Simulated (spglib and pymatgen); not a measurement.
**Nb₃Co₂Si: one structure**

Nb$_{3}$Co$_{2}$Si: cubic, a = 11.1907 Å, b = 11.1907 Å, c = 11.1907 Å, α = 90.00°, β = 90.00°, γ = 90.00°.

Q: Give the spacings of the planes (1 3 -2) and (2 1 -1) and the angle between them.

A: d(1 3 -2) = 2.991 Å, d(2 1 -1) = 4.569 Å, angle between normals 40.2°; both lie in the zone [-1 -3 -5].

Q: Compute d for (233) and (102) and their interplanar angle.

A: d(233) = 2.386 Å, d(102) = 5.005 Å, angle between normals 40.3°; both lie in the zone [6 -1 -3].

Q: Give the spacings of the planes (-1 -2 3) and (3 -1 0) and the angle between them.

A: d(-1 -2 3) = 2.991 Å, d(3 -1 0) = 3.539 Å, angle between normals 94.8°; both lie in the zone [397].

Coordinates from mp-505627 of the Materials Project (computed, not measured). By spglib and pymatgen, symprec 0.01 Å.
